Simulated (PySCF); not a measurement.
Gas-phase reaction: 2 GaHCl₂ + H₂O₂ = 2 GaCl + 2 Cl + 2 H₂O

Energies from PySCF, thermal terms from the rigid-rotor harmonic-oscillator model, ideal gas at 1 bar. † marks an energy on the PBE0/def2-TZVP geometry and frequencies; other levels use their own. 6-31G* has spherical d functions here. Open shells (unrestricted): Cl (multiplicity 2); the rest are closed-shell singlets. Spin-orbit splitting is ignored; it lowers the true energy and changes the entropy of Cl. B3LYP is the form with VWN-RPA correlation. Ga: all electrons, no relativistic terms. GaHCl₂: computed as isolated molecules; such fragments, hydroxides, amides, oligomers or adducts are transient or little studied in the gas.

B3LYP/def2-TZVP† gives ΔH°(298 K) = 248 kJ.

What do PBE/def2-SVP, B3LYP/6-31G*, PBE0/def2-SVP† give?

PBE/def2-SVP: 361 kJ; B3LYP/6-31G*: 267 kJ; PBE0/def2-SVP†: 348 kJ. For scale, ΔH°(298 K) is 248 kJ at this level, 315 kJ at ωB97M-V/def2-TZVP†, and runs from 148 to 451 kJ over the 20 levels computed.
